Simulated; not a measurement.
Reaction: C3H6O (SMILES CCC=O) → C2H5 (SMILES C[CH2], doublet) + CHO (SMILES O=[CH], doublet) (the C-C bond breaks)
Each species at its own B3LYP-D3(BJ)/def2-TZVP minimum, one conformer.

Total energies in hartree. Open shells are spin-unrestricted; no spin-orbit coupling. Cores are frozen in correlated methods. No relativity.

| species | HF/cc-pVTZ | CCSD(T)/cc-pVTZ | HF/cc-pVQZ | CCSD(T)/cc-pVQZ | CCSD(T)/cc-pVDZ | CCSDT(Q)/cc-pVDZ |
|---|---|---|---|---|---|---|
| 1: C3H6O (SMILES CCC=O) | -192.02369 | -192.82682 | -192.03727 | -192.88522 | -192.62813 | -192.63054 |
| 2: C2H5 (SMILES [CH2]C, doublet) | -78.62785 | -79.00245 | -78.63306 | -79.02569 | -78.91562 | -78.91668 |
| 3: CHO (SMILES [CH]=O, doublet) | -113.29288 | -113.68392 | -113.30180 | -113.71777 | -113.57564 | -113.57742 |

### Question
Work out the bond dissociation energy (electronic) in kcal/mol: take Hartree-Fock from cc-pVQZ, extrapolate the CCSD(T) correlation energy as X^-3 (X = 3, 4), and add CCSDT(Q) - CCSD(T) in cc-pVDZ. 1 hartree = 627.51 kcal/mol.

### Answer

Species 1: correlation (64·(-0.84795) - 27·(-0.80313))/37 = -0.88066; step -0.00241; E1 = -192.03727 + (-0.88066) + (-0.00241) = -192.92034
Species 2: correlation (64·(-0.39263) - 27·(-0.37460))/37 = -0.40579; step -0.00106; E2 = -78.63306 + (-0.40579) + (-0.00106) = -79.03991
Species 3: correlation (64·(-0.41597) - 27·(-0.39104))/37 = -0.43416; step -0.00178; E3 = -113.30180 + (-0.43416) + (-0.00178) = -113.73774
-1·E1 +1·E2 +1·E3 = 0.14269 hartree = 89.5 kcal/mol.
